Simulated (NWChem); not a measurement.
C₂H₄F₂Si; SMILES [SiH](C=C)(F)F

```xyz
9

Si    -0.0395     0.4815    -0.3897
F      1.5173     0.4787     0.0491
F     -0.8013     1.5337     0.5721
C     -0.7001    -1.2217    -0.1358
C      0.0815    -2.2133     0.3096
H     -0.1365     1.0089    -1.7698
H     -1.7541    -1.4340    -0.3564
H      1.1388    -2.0474     0.5427
H     -0.2985    -3.2294     0.4631
```
Atoms are numbered in this order, from 1.

Computed with NWChem. Coordinates come from a PBE0/def2-SVP optimisation. Level: PBE/def2-SVP with SMD (1 M gas to 1 M solution), gas-phase geometry. Reactions with the solvent are ignored.

```json
[
 {"solvent": "water", "dielectric constant": "78.4", "solvation free energy (kcal/mol)": "1.3", "cavity-dispersion-structure term (kcal/mol)": "4.4", "dipole in solution (D)": "2.55"},
 {"solvent": "dimethyl sulfoxide", "dielectric constant": "46.8", "solvation free energy (kcal/mol)": "-0.7", "cavity-dispersion-structure term (kcal/mol)": "2.4", "dipole in solution (D)": "2.55"},
 {"solvent": "acetone", "dielectric constant": "20.5", "solvation free energy (kcal/mol)": "-2.2", "cavity-dispersion-structure term (kcal/mol)": "…", "dipole in solution (D)": "2.53"},
 {"solvent": "diethyl ether", "dielectric constant": "4.24", "solvation free energy (kcal/mol)": "-2.1", "cavity-dispersion-structure term (kcal/mol)": "0.2", "dipole in solution (D)": "2.43"}
]
```

Task: Some entries are withheld; supply them.

Result: 
- acetone, cavity-dispersion-structure term (kcal/mol): 0.8
